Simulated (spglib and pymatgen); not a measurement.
# TiNi4GeO8: one structure

The cell below is in an arbitrary setting: basis, origin, orientation and order of atoms are not standard.

```
CELL_PARAMETERS angstrom
      2.58529     4.08231    -3.41252
      7.97299     3.09039    -5.64481
      0.73816    -4.03251    -4.26477
ATOMIC_POSITIONS crystal
  Ge 0.30471 0.82145 0.47338
  Ni 0.92894 0.57299 0.09761
  Ni 0.43202 0.06991 0.09761
  Ni 0.42586 0.57299 0.09761
  Ni 0.43202 0.06991 0.60069
  O  0.19161 0.06669 0.85076
  O  0.67929 0.57173 0.84796
  O  0.67929 0.57173 0.34852
  O  0.17257 0.57621 0.34124
  O  0.17985 0.07117 0.34852
  O  0.17257 0.57621 0.85076
  O  0.68209 0.06669 0.85076
  O  0.68041 0.07117 0.34852
  Ti 0.55471 0.32145 0.72338
```

**Question.** What is the symmetry of this crystal? Give space group, standard cell and sites.

**Answer.** Cubic, point group -43m, Pearson symbol cF56; the primitive cell holds 14 atoms. Sites, in one of the equivalent choices of origin:

Space group F-43m (No. 216); a = 8.366 Å, b = 8.366 Å, c = 8.366 Å, α = 90.00°, β = 90.00°, γ = 90.00°

```json
[
 {"atom": "Ti", "site": "4a", "symmetry": "-43m", "x": "0.0000", "y": "0.0000", "z": "0.0000"},
 {"atom": "Ni", "site": "16e", "symmetry": ".3m", "x": "0.3742", "y": "0.3742", "z": "0.3742"},
 {"atom": "Ge", "site": "4d", "symmetry": "-43m", "x": "0.7500", "y": "0.7500", "z": "0.7500"},
 {"atom": "O", "site": "16e", "symmetry": ".3m", "x": "0.1274", "y": "0.1274", "z": "0.1274"},
 {"atom": "O", "site": "16e", "symmetry": ".3m", "x": "0.6251", "y": "0.6251", "z": "0.6251"}
]
```

Coordinates from mp-1216682 of the Materials Project (computed, not measured). Worked out with spglib and pymatgen to 0.01 Å.
